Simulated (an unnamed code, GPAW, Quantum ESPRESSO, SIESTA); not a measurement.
# Code comparison for BaLi₂Mg₂Si₂ (P1, 7 atoms in the cell)

Self-consistent single point.

```yaml
crystal:
  lattice:
    - [2.29035, 1.32233, 8.72127]
    - [-2.29035, 1.32233, 8.72127]
    - [0.00000, -2.64467, 8.72127]
  atoms:
    - { symbol: Ba, position: [0.99647, 0.00384, 0.99992] }
    - { symbol: Li, position: [0.56980, 0.56708, 0.57335] }
    - { symbol: Li, position: [0.43846, 0.42099, 0.42873] }
    - { symbol: Mg, position: [0.86608, 0.86575, 0.86273] }
    - { symbol: Mg, position: [0.12757, 0.14009, 0.13626] }
    - { symbol: Si, position: [0.75191, 0.76009, 0.76242] }
    - { symbol: Si, position: [0.24971, 0.24217, 0.23658] }
```

Shared settings, as the unnamed code writes them: kpoints.mp_grid.grid = 3 3 3; scf.occupations.method = fermi_dirac; scf.occupations.width = 0.1 eV. Potentials and cutoffs stand in the table.

```json
[
 {"code": "GPAW", "model": "PBEsol, GPAW PAW datasets PBEsol (made by gpaw-setup)", "pressure (GPa)": "-1.19", "largest force (eV/Å)": "0.244", "cutoff": "800 eV"},
 {"code": "Quantum ESPRESSO", "model": "PBEsol, GBRV 1.5 ultrasoft (PBESOL) pseudopotentials", "pressure (GPa)": "-1.31", "largest force (eV/Å)": "0.241", "cutoff": "40 Ry"},
 {"code": "unnamed code", "model": "PBEsol, PAW files made with PBE", "pressure (GPa)": "-1.34", "largest force (eV/Å)": "0.238", "cutoff": "default"},
 {"code": "SIESTA", "model": "GGA PBEsol, numerical atomic orbitals DZP, PseudoDojo PBEsol standard norm-conserving potentials (rewritten from UPF to PSML)", "pressure (GPa)": "0.50", "largest force (eV/Å)": "0.361", "cutoff": "grid 400 Ry"}
]
```

Size of the force on each atom (eV/Å): Sizes of forces hide their directions.

```json
[
 {"code": "GPAW", "Ba1": "0.047", "Li2": "0.108", "Li3": "0.200", "Mg4": "0.088", "Mg5": "0.244", "Si6": "0.122", "Si7": "0.125"},
 {"code": "Quantum ESPRESSO", "Ba1": "0.048", "Li2": "0.107", "Li3": "0.199", "Mg4": "0.084", "Mg5": "0.241", "Si6": "0.124", "Si7": "0.121"},
 {"code": "unnamed code", "Ba1": "0.048", "Li2": "0.108", "Li3": "0.199", "Mg4": "0.081", "Mg5": "0.238", "Si6": "0.131", "Si7": "0.118"},
 {"code": "SIESTA", "Ba1": "0.065", "Li2": "0.137", "Li3": "0.261", "Mg4": "0.160", "Mg5": "0.361", "Si6": "0.259", "Si7": "0.171"}
]
```

The spread over the programs that give each value: pressure within 1.84 GPa; largest force within 0.123 eV/Å.

SIESTA uses small atom-centred bases, whose incompleteness enters pressures, forces and empty levels differently from a plane-wave cutoff. The unnamed code's pressure is given at a fixed set of plane waves, as the other plane-wave codes print theirs. In the pressure, SIESTA (by 1.81) lies more than 1 GPa from the median of the plane-wave programs. In the force vectors, SIESTA (by 0.165) lies more than 0.08 eV/Å from the median of the plane-wave programs.

On the base mesh (4 4 4) the same programs gave: the unnamed code pressure -1.34 GPa; Quantum ESPRESSO pressure -1.31 GPa; GPAW pressure -1.19 GPa; SIESTA pressure 0.57 GPa.

The starting cell comes from a database of computed structures (which also holds hypothetical and non-ambient phases and stackings), without a prior relaxation at this level. Its atoms were displaced at random from the sites of space group no. 166.

Keys are those of the unnamed code.
